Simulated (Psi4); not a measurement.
Internal rotation in C3H3NO, SMILES N#CCC=O. Scanned: dihedral C2–C3–C4–O5; all other coordinates were relaxed at GFN2-xTB. Points at φ and −φ are mirror images.

Geometry of the scan point at 160° (Å):
```
8

N     -2.4106     0.6442    -0.0931
C     -1.3972     0.1239    -0.0112
C     -0.1114    -0.5120     0.0993
C      1.0048     0.4752     0.3841
O      2.0606     0.1649     0.8468
H     -0.1313    -1.2851     0.8728
H      0.1222    -1.0004    -0.8543
H      0.7700     1.5168     0.0992
```

Calculation: DF-MP2 (frozen core)/cc-pVTZ // GFN2-xTB run with Psi4.

Scanned values (°): -160, -140, -120, -100, -80, -60, -40, -20, 0, 20, 40, 60, 80, 100, 120, 140, 160, 180.

Problem. Locate the minima and the barriers on this grid.

Solution. Lower than their neighbours: -140° (0.000 eV), 0° (0.015 eV), 140° (0.000 eV). Higher than their neighbours: -60° (0.104 eV), 60° (0.104 eV), 180° (0.007 eV). The whole profile spans 0.104 eV.
